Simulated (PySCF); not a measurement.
C4H5BO2, SMILES C=CB1OCC1=O. Atoms are numbered in the order given.

```xyz
12

C     -0.5176     2.5566     0.0000
C      0.6076     1.8016     0.0000
B      0.4807     0.2707     0.0000
O      1.4693    -0.6959     0.0000
C      0.5553    -1.8463     0.0000
C     -0.6743    -0.8821     0.0000
O     -1.8674    -1.0836     0.0000
H     -1.5150     2.0831     0.0000
H     -0.4971     3.6600     0.0000
H      1.5928     2.3024     0.0000
H      0.6872    -2.4711    -0.9096
H      0.6872    -2.4711     0.9096
```
Charge 0, spin multiplicity 1.

Geometry optimised at PBE-D3(BJ)/def2-SVP. The structure was generated by enumeration, and PubChem lists no compound with its InChIKey, so it may never have been made. The values are those of a single conformer.

The numbers are results of PySCF with KT2/pcSseg-1, not measurements.

GIAO shieldings, no solvent; atoms alike by connectivity are averaged. δ = σ(ref) − σ: ¹³C against TMS (σ = 185.1 ppm); ¹¹B against BF3 (σ = 89.8 ppm); ¹⁷O against H2O (σ = 330.4 ppm); ¹H against TMS (σ = 31.47 ppm), references at their B3LYP-D3(BJ)/def2-TZVP geometries, non-relativistic.

Estimate the chemical shifts. (Estimate from the structure and the level; the computed values follow.)


| nucleus | atoms | count | δ (ppm) |
|---|---|---|---|
| ¹³C | C6 | 1 | 220.8 |
| ¹³C | C1 | 1 | 151.8 |
| ¹³C | C2 | 1 | 133.4 |
| ¹³C | C5 | 1 | 102.3 |
| ¹¹B | B3 | 1 | 31.1 |
| ¹⁷O | O7 | 1 | 750.5 |
| ¹⁷O | O4 | 1 | 251.8 |
| ¹H | H8, H9 | 2 | 7.12 |
| ¹H | H10 | 1 | 6.80 |
| ¹H | H11, H12 | 2 | 5.86 |
